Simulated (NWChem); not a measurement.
**Tetragonal strain in BeSe (zincblende structure): the shear constant**

All runs are NWChem calculations. Level: LDA (Vosko), default library pseudopotentials (valence charges Se 6, Be 2, d shells of Se in the core), cutoff 30 Ha, shifted 4×4×4 mesh, two-atom cell, no spin-orbit coupling. The cubic cell (a = 5.046 Å, near this level's equilibrium) is stretched by 1 + δ along x and y and by (1 + δ)^−2 along z, at constant volume; symmetry keeps the atoms on their sites.

```csv
δ,E − E(0) (meV/cell)
-0.020,22.74
-0.010,5.57
-0.005,1.48
0.000,0.00
0.005,1.36
0.010,5.01
0.020,?
```

Problem. The cell volume is 32.13 Å³. To second order E − E(0) = 3V(C₁₁ − C₁₂)δ². Fit Aδ² + Bδ³, give C₁₁ − C₁₂, and predict the withheld row.

Solution. A ≈ 53 eV and B ≈ -210 eV, with a largest residual of 0.13 meV, so C₁₁ − C₁₂ = A/(3V) ≈ 88 GPa. The fit predicts 19.46 meV at δ = 0.020; the run gave 18.91.
